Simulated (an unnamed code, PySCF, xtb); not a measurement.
Bonds broken one at a time in the series formyl-X. Isolated molecules, 0 K electronic values unless said otherwise. One relaxed conformer stands for each flexible species; it need not be the lowest. Strings in code marks are SMILES.

Quantity: homolytic bond dissociation enthalpy at 298 K (no spin–orbit term), in kcal/mol. The restricted reference of `O=CC=O` and `C=CC=O` is unstable towards unrestricted orbitals. Thermal and zero-point terms are GFN2-xTB rigid-rotor harmonic values (xtb).

Level 1: B3LYP/3-21G // PBE0-D3(BJ)/def2-TZVP (PySCF)
Level 2: B3LYP/6-31G* // PBE0-D3(BJ)/def2-TZVP (PySCF)
Level 3: SVWN5/6-31G* // PBE0-D3(BJ)/def2-TZVP (PySCF)
Level 4: HF/cc-pVTZ // PBE0-D3(BJ)/def2-TZVP (unnamed code)

```csv
species,level 1,level 2,level 3,level 4
"C–C bond of `CC=O`, giving `[CH3]` and `[CH]=O`",84.7,83.4,105.3,59.9
"C–C bond of `CC(C)C=O` (C–C–C–O torsion 119°), giving `C[CH]C=O` (C–C–C–O torsion 180°) and `[CH3]`",74.2,71.6,94.0,45.2
"C–C bond of `CCC=O` (C–C–C–O torsion 126°), giving `[CH2]C` and `[CH]=O`",82.1,79.7,100.6,58.2
"O–C bond of `COC=O` (C–O–C–O torsion 0°), giving `C[O]` and `[CH]=O`",97.7,95.7,122.4,67.9
"N–C bond of `NC=O`, giving `[CH]=O` and `[NH2]`",107.0,99.0,128.3,71.5
"C–O bond of `O=CO` (O–C–O–H torsion 0°), giving `[CH]=O` and `[OH]`",109.0,109.7,141.3,76.4
"C–C bond of `CC(=O)C=O` (O–C–C–O torsion 180°), giving `O=[C]C=O` and `[CH3]`",77.1,78.7,96.2,59.7
"C–C bond of `CCC=O` (C–C–C–O torsion 126°), giving `[CH2]C=O` and `[CH3]`",78.5,77.2,100.7,48.1
"C–C bond of `C=CC=O` (C–C–C–O torsion 180°), giving `[CH]=C` and `[CH]=O`",96.6,95.7,115.9,70.6
"C–N bond of `CN(C)C=O` (C–N–C–O torsion 0°), giving `C[N]C=O` (C–N–C–O torsion 35°) and `[CH3]`",92.3,86.9,114.1,56.8
"C–C bond of `O=CC=O` (O–C–C–O torsion 180°), giving `[CH]=O` and `[CH]=O`",72.9,70.4,87.8,52.8
"C–C bond of `CC(C)C=O` (C–C–C–O torsion 119°), giving `C[CH]C` and `[CH]=O`",80.3,76.3,97.2,56.3
```
